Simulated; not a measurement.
A set of related cells and their band gap.

Cell A: a sheet of composition Pt2Te4, 6 atoms, rectangular cell of 6.12 × 6.42 Å (39.3 Å²), symmetry P2₁/c within 0.02 Å, 1.7 Å thick under 16 Å of vacuum, in-plane vectors relaxed; planes from bottom to top: Te2 | Pt2 | Te2; a model cell; spin state with PBE: run without spin, k-point mesh 6×6×1.
```yaml
crystal:
  lattice:
    - [6.12334, 0.00000, 0.00000]
    - [0.00000, 6.42230, 0.00000]
    - [0.00000, 0.00000, 17.68822]
  atoms:
    - { symbol: Pt, position: [0.50000, 0.00000, 0.50000] }
    - { symbol: Pt, position: [0.00000, 0.50000, 0.50000] }
    - { symbol: Te, position: [0.88145, 0.86782, 0.54851] }
    - { symbol: Te, position: [0.11855, 0.13218, 0.45149] }
    - { symbol: Te, position: [0.38145, 0.63218, 0.45149] }
    - { symbol: Te, position: [0.61855, 0.36782, 0.54851] }
```

Cell B: a sheet of composition Pt2Te4, 6 atoms, square cell of 6.45 Å (41.6 Å²), symmetry P-42₁m within 0.02 Å, 1.7 Å thick under 17 Å of vacuum, in-plane vectors relaxed; planes from bottom to top: Te2 | Pt2 | Te2; a model cell; spin state with PBE: run without spin, k-point mesh 6×6×1.
```yaml
crystal:
  lattice:
    - [6.44767, 0.00000, 0.00000]
    - [0.00000, 6.44767, 0.00000]
    - [0.00000, 0.00000, 18.61000]
  atoms:
    - { symbol: Pt, position: [0.00000, 0.00000, 0.50000] }
    - { symbol: Pt, position: [0.50000, 0.50000, 0.50000] }
    - { symbol: Te, position: [0.15913, 0.65913, 0.54679] }
    - { symbol: Te, position: [0.84087, 0.34087, 0.54679] }
    - { symbol: Te, position: [0.34087, 0.15913, 0.45321] }
    - { symbol: Te, position: [0.65913, 0.84087, 0.45321] }
```

Computed with an electronic-structure code (plane waves, PAW), the program's default PAW set, cutoff 420 eV, 500 eV for r2SCAN. The structures are at rest with PBE; other levels are single points on them. Neutral cells; Fermi-Dirac smearing of at most 0.05 eV in the solids, energies taken to zero width. The lattices are those relaxed with PBE, so at other levels the solids can be strained, which adds to the spread. The structures are the rest points that the relaxations reached, not proven lowest. Spin-orbit coupling is left out. A dispersion term ran beside these levels; it doesn't touch the electrons. Gaps are highest filled to lowest empty Kohn-Sham level on the run's k-point mesh, states of defects and surfaces included; edges off the mesh make the true gap smaller, and under 0.08 eV counts as none; a gap is called direct where the least direct separation is within 0.02 eV of it.

### Question
Give the band gap (eV) at the level PBE, cell by cell.

### Answer
```json
[
 {"system": "A", "PBE": "1.43"},
 {"system": "B", "PBE": "0.94"}
]
```

With PBE the value of A exceeds that of B by 0.49 eV.

### Question
And at the other levels?

### Answer
```tsv
cell	r2SCAN
A	1.65
B	1.09
```

With r2SCAN the value of A exceeds that of B by 0.56 eV.

The program is a first-principles code.
